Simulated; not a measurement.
A run for the program: R-SVWN5/def2-TZVPP on CH6BFSi (SMILES CB(F)[SiH3]), a point of a torsion scan.

Input for the program:
```yaml
crystal:
  periodic: [false, false, false]
  atoms:
    - {symbol: C, position_ang: [1.56714847, 0.20240229, -0.15729166]}
    - {symbol: B, position_ang: [0.24402809, -0.31418505, 0.53617571]}
    - {symbol: F, position_ang: [0.42502261, -1.03123614, 1.63970076]}
    - {symbol: Si, position_ang: [-1.60039338, -0.01637038, -0.12349386]}
    - {symbol: H, position_ang: [2.12979887, -0.64607453, -0.55027292]}
    - {symbol: H, position_ang: [2.22848116, 0.68256022, 0.56411050]}
    - {symbol: H, position_ang: [1.39995618, 0.89356152, -0.97858336]}
    - {symbol: H, position_ang: [-2.64442830, -0.21582302, 0.88841843]}
    - {symbol: H, position_ang: [-1.93413637, -0.91950312, -1.23550628]}
    - {symbol: H, position_ang: [-1.79503893, 1.34264548, -0.64902088]}
basis:
  gaussian:
    orbitals: def2-TZVPP
hamiltonian:
  xc: {name: SVWN5}
scf: {lower_state_search: off}
```

Output:

```
WARN dft: RAYON_NUM_THREADS=1 ignored (pool sized by the plan → 1); use --threads N
Functional definition: SVWN5
these checks for a lower state are left out or cut short: stability, starts, cluster_reference, orbital_swaps, neighbouring_geometries, increment
integrals: 0.12 GiB planned
1147 factors; their error is unknown
mean field: 0.89 GiB planned
mean field evaluation 1: about -12331.6081 eV, gradient 6.6e1 eV
mean field evaluation 2: about -12321.1139 eV, gradient 8.6e1 eV
mean field evaluation 4: about -12341.3532 eV, gradient 4.9e0 eV
mean field evaluation 8: about -12341.4118 eV, gradient 1.3e-1 eV
mean field evaluation 16: about -12341.3839 eV, gradient 2.1e-4 eV
mean field -12341.38386133 eV, -453.5374916133 hartree, gradient 4.2e-6 eV, S^2 0.000000; 0 other end points of the search recorded, 0 dependent functions left out
reference -12341.38390360 eV, -453.5374931668 hartree; 20, 20 occupied and 199, 199 virtual orbitals, 1147 factors
Total energy: -12341.38390360 eV, -453.5374931668 hartree
Checks for a lower state left out: stability, starts, cluster_reference, orbital_swaps, neighbouring_geometries, increment
```

Self-consistency was reached.

Cost: roughly 2.3 core-seconds.
